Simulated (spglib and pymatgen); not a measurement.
**Ba$_{2}$La$_{2}$Mn(WO$_{6}$)$_{2}$ structure problem**

Consider the following.

```yaml
crystal:
  lattice:
    - [2.89988, 1.67425, 9.25155]
    - [-2.89988, 1.67425, 9.25155]
    - [0.00000, -3.34849, 9.25155]
  atoms:
    - { symbol: Ba, position: [0.86527, 0.86527, 0.86527] }
    - { symbol: Ba, position: [0.13473, 0.13473, 0.13473] }
    - { symbol: La, position: [0.70687, 0.70687, 0.70687] }
    - { symbol: La, position: [0.29313, 0.29313, 0.29313] }
    - { symbol: Mn, position: [0.00000, 0.00000, 0.00000] }
    - { symbol: W, position: [0.58153, 0.58153, 0.58153] }
    - { symbol: W, position: [0.41847, 0.41847, 0.41847] }
    - { symbol: O, position: [0.11780, 0.61720, 0.61720] }
    - { symbol: O, position: [0.88220, 0.38280, 0.38280] }
    - { symbol: O, position: [0.38280, 0.38280, 0.88220] }
    - { symbol: O, position: [0.61720, 0.61720, 0.11780] }
    - { symbol: O, position: [0.61720, 0.11780, 0.61720] }
    - { symbol: O, position: [0.38280, 0.88220, 0.38280] }
    - { symbol: O, position: [0.21985, 0.21985, 0.67490] }
    - { symbol: O, position: [0.78015, 0.78015, 0.32510] }
    - { symbol: O, position: [0.32510, 0.78015, 0.78015] }
    - { symbol: O, position: [0.67490, 0.21985, 0.21985] }
    - { symbol: O, position: [0.78015, 0.32510, 0.78015] }
    - { symbol: O, position: [0.21985, 0.67490, 0.21985] }
```

Problem. What is the symmetry of this crystal? Give space group, standard cell and sites.

Solution. Trigonal, point group -3m, Pearson symbol hR19; the primitive cell holds 19 atoms. Sites, in one of the equivalent choices of origin:

Space group R-3m, hexagonal axes (No. 166); a = 5.7998 Å, b = 5.7998 Å, c = 27.7546 Å, α = 90.00°, β = 90.00°, γ = 120.00°

| atom | site | symmetry | x | y | z |
|---|---|---|---|---|---|
| Ba | 6c | 3m | 0.0000 | 0.0000 | 0.1347 |
| La | 6c | 3m | 0.0000 | 0.0000 | 0.2931 |
| Mn | 3a | -3m | 0.0000 | 0.0000 | 0.0000 |
| W | 6c | 3m | 0.0000 | 0.0000 | 0.4185 |
| O | 18h | .m | 0.0004 | 0.5002 | 0.1174 |
| O | 18h | .m | 0.1816 | 0.3633 | 0.0382 |

Structure: Materials Project mp-560825, relaxed with DFT. (spglib and pymatgen; tolerance 0.01 Å.)
